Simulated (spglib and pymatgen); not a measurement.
Space group I4mm (No. 107); a = 4.8054 Å, b = 4.8054 Å, c = 11.4226 Å, α = 90.00°, β = 90.00°, γ = 90.00°

| atom | site | symmetry | x | y | z |
|---|---|---|---|---|---|
| Sr | 2a | 4mm | 0.0000 | 0.0000 | 0.9970 |
| Sn | 2a | 4mm | 0.0000 | 0.0000 | 0.4113 |
| Sn | 4b | 2mm. | 0.0000 | 0.5000 | 0.2457 |
| Pd | 2a | 4mm | 0.0000 | 0.0000 | 0.6409 |

### Question
Which reflections appear in the electron diffraction pattern down [210]?

### Answer
one of each Friedel pair, out to 0.93 1/Å (kinematic intensities, thin crystal, no double diffraction; above 0.5 % of the strongest):

```tsv
hkl	g (1/Å)	d (Å)	I (%)
002	0.175	5.711	25
004	0.350	2.856	100
1 -2 1	0.473	2.112	6.7
1 -2 -1	0.473	2.112	6.7
006	0.525	1.904	35
1 -2 3	0.534	1.872	41
1 -2 -3	0.534	1.872	41
1 -2 5	0.639	1.565	48
1 -2 -5	0.639	1.565	48
008	0.700	1.428	81
1 -2 7	0.769	1.300	4.8
1 -2 -7	0.769	1.300	4.8
0 0 10	0.875	1.142	17
1 -2 9	0.915	1.093	18
1 -2 -9	0.915	1.093	18
2 -4 0	0.931	1.075	85
```

The structure is the DFT-relaxed one (GGA, GGA+U or r2SCAN) of Materials Project entry mp-30834. Analysis: spglib and pymatgen, 0.01 Å.
